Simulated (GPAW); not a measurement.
# How all numerical settings together moves the magnetism of 1 ML Fe on Pt(001), 2 substrate layers, part 2 of 2

Wanted: the cheapest choice of all numerical settings together that holds the magnetic results of 1 ML Fe on Pt(001), 2 substrate layers.

GPAW 26.7.0; PBE; plane waves with GPAW's PAW setups, scalar-relativistic.

So far, largest spin moment in the augmentation sphere (μB): step 2 (rung 1 (280 eV, mesh 4×4×1), start ferro +) 2.94; step 3 (rung 1 (280 eV, mesh 2×4×1), start antiferro q=(1/2,1/2,0) +-) 2.88; step 4 (rung 2 (380 eV, mesh 6×6×1), start ferro +) 2.99; step 5 (rung 2 (380 eV, mesh 3×6×1), start antiferro q=(1/2,1/2,0) +-) 2.96; step 6 (rung 3 (500 eV, mesh 8×8×1), start ferro +) 3.00.

### Step 7. Rung 3 (500 eV, mesh 4×8×1), start antiferro q=(1/2,1/2,0) +-

order2.py reads:

```python
import json
import numpy as np
from ase import Atoms
from ase.parallel import paropen, parprint
from gpaw import GPAW

atoms = Atoms(['Pt', 'Pt', 'Pt', 'Pt', 'Fe', 'Fe'],
    cell=[[5.546262, 0.0, 0.0],
         [2.773131, 2.773131, 0.0],
         [0.0, 0.0, 17.738309]],
    scaled_positions=[[0.0, 0.0, 0.394626],
         [0.5, 0.0, 0.394626],
         [0.0, 0.5, 0.505172],
         [0.5, 0.5, 0.505172],
         [0.0, 0.0, 0.605374],
         [0.5, 0.0, 0.605374]],
    pbc=True,
    magmoms=[0.0, 0.0, 0.0, 0.0, 2.8, -2.8])
atoms.calc = GPAW(mode={'name': 'pw', 'ecut': 500},
    xc='PBE',
    kpts={'size': (4, 8, 1), 'gamma': True},
    occupations={'name': 'fermi-dirac', 'width': 0.1},
    convergence={'density': 1e-05, 'energy': 1e-05},
    maxiter=200,
    symmetry={'tolerance': 1e-4},
    txt='order2.txt')
e = atoms.get_potential_energy(force_consistent=True)
res = {'free_energy': e, 'energy_sigma0': atoms.get_potential_energy(), 'fermi_energy': atoms.calc.get_fermi_level()}
res['moments'] = atoms.get_magnetic_moments().tolist()
res['total'] = atoms.get_magnetic_moment()
parprint('site moments (muB):', np.round(res['moments'], 3))
parprint(f"total moment: {res['total']:.3f} muB")
parprint(f'free energy: {e:.6f} eV')
atoms.calc.write('order2.gpw')
with paropen('results.json', 'w') as f:
    json.dump(res, f)
```

On the command line:

```console
OMP_NUM_THREADS=1 mpirun -n 2 gpaw python order2.py > order2.log
```

Numbers of over 12 decimals in the logs are rounded to 6 here.

The program printed:

```text
UserWarning: Initial realspace grid (30,21,96) inconsistent with symmetries.
UserWarning: Initial realspace grid (30,21,96) inconsistent with symmetries.
UserWarning: Using symmetrized grid: (30,30,96).

UserWarning: Using symmetrized grid: (30,30,96).

site moments (muB): [-0.044  0.044 -0.    -0.     2.959 -2.959]
total moment: 0.000 muB
free energy: -40.053346 eV

--- order2.txt ---
Input parameters:
[...]
|         32 |        -0.833 |     1.000 |        -0.832 |     1.000 |
[...]
|         42 |         0.720 |     0.004 |         0.720 |     0.004 |
|         43 |         0.803 |     0.002 |         0.803 |     0.002 |
|         44 |         1.355 |     0.000 |         1.355 |     0.000 |
|        ... |               |           |               |           |
|         51 |         7.254 |     0.000 |         7.254 |     0.000 |

No gap
No difference between direct/indirect transitions

[key lines of the parts left out:]
Free energy:     -40.053346
Converged in 26 steps
dipole moment: (-83.659610, -32.312743, 0.164437)  # |e|*Ang
Fermi level: 0.158
```

The job ended after 4.4 min (2 MPI ranks of Arm Neoverse V2, shared host; peak memory 0.96 GiB).

Numbers from this step:

```
magnetization  : 0 μB
final state    : antiferromagnetic
largest moment : 2.959 μB
```

This start lies +29.7 meV a seeded atom from the first, a change of +5.6 meV since rung 2; its largest moment is 2.96 μB.

### Step 8. Rung 4 (700 eV, mesh 12×12×1), start ferro +

order1.py reads:

```python
import json
import numpy as np
from ase import Atoms
from ase.parallel import paropen, parprint
from gpaw import GPAW

atoms = Atoms(['Pt', 'Pt', 'Fe'],
    cell=[[2.773131, 0.0, 0.0],
         [0.0, 2.773131, 0.0],
         [0.0, 0.0, 17.738309]],
    scaled_positions=[[0.0, 0.0, 0.394626],
         [0.5, 0.5, 0.505172],
         [0.0, 0.0, 0.605374]],
    pbc=True,
    magmoms=[0.0, 0.0, 2.8])
atoms.calc = GPAW(mode={'name': 'pw', 'ecut': 700},
    xc='PBE',
    kpts={'size': (12, 12, 1), 'gamma': True},
    occupations={'name': 'fermi-dirac', 'width': 0.05},
    convergence={'density': 1e-05, 'energy': 1e-05},
    maxiter=200,
    symmetry={'tolerance': 1e-4},
    txt='order1.txt')
e = atoms.get_potential_energy(force_consistent=True)
res = {'free_energy': e, 'energy_sigma0': atoms.get_potential_energy(), 'fermi_energy': atoms.calc.get_fermi_level()}
res['moments'] = atoms.get_magnetic_moments().tolist()
res['total'] = atoms.get_magnetic_moment()
parprint('site moments (muB):', np.round(res['moments'], 3))
parprint(f"total moment: {res['total']:.3f} muB")
parprint(f'free energy: {e:.6f} eV')
atoms.calc.write('order1.gpw')
with paropen('results.json', 'w') as f:
    json.dump(res, f)
```

On the command line:

```console
OMP_NUM_THREADS=1 mpirun -n 2 gpaw python order1.py > order1.log
```

The program printed:

```text
site moments (muB): [0.048 0.302 3.024]
total moment: 3.503 muB
free energy: -20.063940 eV

--- order1.txt ---
Input parameters:
  mode=PW(ecut=700),
  convergence={'density': 1e-05, 'energy': 1e-05},
  kpts=MonkhorstPack(size=(12, 12, 1), gamma=True),
  maxiter=200,
  occupations=Occupations(name='fermi-dirac', width=0.05),
  symmetry=Symmetry(tolerance=0.0001),
  xc=XC(name='PBE')

Diagonalizing LCAO Hamiltonian
[...]
|         15 |        -1.899 |     1.000 |        -0.784 |     1.000 |
|         16 |        -1.728 |     1.000 |        -0.282 |     1.000 |
[...]
|         26 |         5.641 |     0.000 |         5.671 |     0.000 |
|         27 |         6.486 |     0.000 |         6.579 |     0.000 |
|         28 |         8.670 |     0.000 |         8.743 |     0.000 |
|         29 |         9.985 |     0.000 |        10.135 |     0.000 |

No gap
No difference between direct/indirect transitions

[key lines of the parts left out:]
Free energy:     -20.063940
Converged in 24 steps
dipole moment: (-16.133035, -16.133035, 0.096513)  # |e|*Ang
Fermi level: 0.129
```

Wall time 2.5 min (2 MPI ranks); peak memory 0.69 GiB.

This step gave:

- magnetization: 3.503 μB
- final state: ferromagnetic
- largest moment: 3.024 μB

The largest moment moves by +0.02 μB from rung 3, at 3.3 times its CPU time.

### Step 9. Rung 4 (700 eV, mesh 6×12×1), start antiferro q=(1/2,1/2,0) +-

order2.py is the script of step 7 with these lines changed:

```diff
@@ -18,6 +18,6 @@
     magmoms=[0.0, 0.0, 0.0, 0.0, 2.8, -2.8])
-atoms.calc = GPAW(mode={'name': 'pw', 'ecut': 500},
+atoms.calc = GPAW(mode={'name': 'pw', 'ecut': 700},
     xc='PBE',
-    kpts={'size': (4, 8, 1), 'gamma': True},
-    occupations={'name': 'fermi-dirac', 'width': 0.1},
+    kpts={'size': (6, 12, 1), 'gamma': True},
+    occupations={'name': 'fermi-dirac', 'width': 0.05},
     convergence={'density': 1e-05, 'energy': 1e-05},
```

On the command line:

```console
OMP_NUM_THREADS=1 mpirun -n 2 gpaw python order2.py > order2.log
```

The program printed:

```text
UserWarning: Initial realspace grid (35,24,112) inconsistent with symmetries.
UserWarning: Initial realspace grid (35,24,112) inconsistent with symmetries.
UserWarning: Using symmetrized grid: (35,35,112).

UserWarning: Using symmetrized grid: (35,35,112).

site moments (muB): [-0.043  0.043 -0.    -0.     2.988 -2.988]
total moment: -0.000 muB
free energy: -40.132360 eV

--- order2.txt ---
Input parameters:
[...]
|         32 |        -0.898 |     1.000 |        -0.898 |     1.000 |
[...]
|         42 |         0.643 |     0.000 |         0.643 |     0.000 |
|         43 |         0.746 |     0.000 |         0.746 |     0.000 |
|         44 |         1.315 |     0.000 |         1.315 |     0.000 |
|        ... |               |           |               |           |
|         51 |         7.227 |     0.000 |         7.227 |     0.000 |

No gap
No difference between direct/indirect transitions

[key lines of the parts left out:]
Free energy:     -40.132360
Converged in 27 steps
dipole moment: (-83.700852, -32.332822, 0.150337)  # |e|*Ang
Fermi level: 0.138
```

It took 15 min on 2 MPI ranks; peak memory 1.6 GiB.

This step gave:

```yaml
magnetization: 0 μB
final_state: antiferromagnetic
largest_moment: 2.988 μB
```

This start lies -2.2 meV a seeded atom from the first, a change of -32.0 meV since rung 3; its largest moment is 2.99 μB.

### Step 10. The rungs together

Ladder, by row:

```csv
rung,cutoff (eV),mesh,smearing (eV),state from the first start,state from the second start,second less first (meV a seeded atom),"moment, first (μB)","moment, second (μB)",CPU time (s)
1,280,4x4x1,0.2,ferromagnetic,antiferromagnetic,-3.954,2.936,2.877,122
2,380,6x6x1,0.15,ferromagnetic,antiferromagnetic,24.1,2.993,2.959,259.6
3,500,8x8x1,0.1,ferromagnetic,antiferromagnetic,29.72,3.004,2.959,619.8
4,700,12x12x1,0.05,ferromagnetic,antiferromagnetic,-2.24,3.024,2.988,2109
```

### Step 11. Outcome

| Property | Result |
| --- | --- |
| range of the moment in the table, second start | 2.88 to 2.99 μB |
| range of CPU time | 2 min to 35 min |
| range of the energy difference | -3.95 to 29.7 meV a seeded atom |

In words: Only the last rung can serve as the reference, and the rung before it is still 32 meV away, so convergence is not shown. The sign of the difference changes along the ladder, so the order that comes out lowest hangs on the rung. The largest step comes last, so convergence is not shown.

[Logs and program files are shortened in this print: banners, set-up blocks, solver, clock and traceback lines can be left out without a mark of their own.]

[Logs are printed without paths, hosts, clocks, repeated set-up lines and the standing remarks that a program may print on its own settings, such as how far it seeks lower states.]

[Hosts, paths, dates, database ids (printed as entryN), source tags and the programs' standing remarks are cut or masked in the printed files.]

[Where a cell is said to come from a database of computed structures, the database is the Materials Project.]
